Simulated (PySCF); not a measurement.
Gas-phase reaction: N2 + C4H8 (isobutene) → 2 HCN + 2 CH3

Method: PySCF energies plus ideal-gas RRHO corrections (1 bar). 'Table' is the NASA 1993 thermochemical table (part measured, part estimated). † marks an energy on the PBE0/def2-TZVP geometry and frequencies; other levels use their own. CCSD(T) freezes the core. 6-31G* has spherical d functions here. Open shells (unrestricted): CH3 (multiplicity 2); the rest are closed-shell singlets. B3LYP is the form with VWN-RPA correlation. CCSD(T) isn't extrapolated to the basis-set limit. The harmonic model lacks anharmonicity and excited electronic states, which grow with temperature; levels with a mode under 35 cm⁻¹ are left out. Internal rotation in C4H8 (isobutene) is treated as a harmonic vibration of one conformer, which makes the entropy rough.

log10 K (1 bar standard state):

```json
[
 {"T (K)": "500", "table": "-44.5", "B3LYP/6-31G*": "-42.3", "BLYP/def2-TZVP†": "-36.6", "CCSD(T)/def2-SVP†": "-43.0"},
 {"T (K)": "800", "table": "-21.5", "B3LYP/6-31G*": "-20.0", "BLYP/def2-TZVP†": "-16.5", "CCSD(T)/def2-SVP†": "-20.5"},
 {"T (K)": "1000", "table": "-13.9", "B3LYP/6-31G*": "-12.6", "BLYP/def2-TZVP†": "-9.8", "CCSD(T)/def2-SVP†": "-13.0"},
 {"T (K)": "1400", "table": "-5.2", "B3LYP/6-31G*": "-4.2", "BLYP/def2-TZVP†": "-2.3", "CCSD(T)/def2-SVP†": "-4.6"},
 {"T (K)": "2500", "table": "4.2", "B3LYP/6-31G*": "4.8", "BLYP/def2-TZVP†": "5.8", "CCSD(T)/def2-SVP†": "4.5"}
]
```
Ten kJ in ΔG° is worth 1.04 decades in K at 500 K and 0.21 at 2500 K.
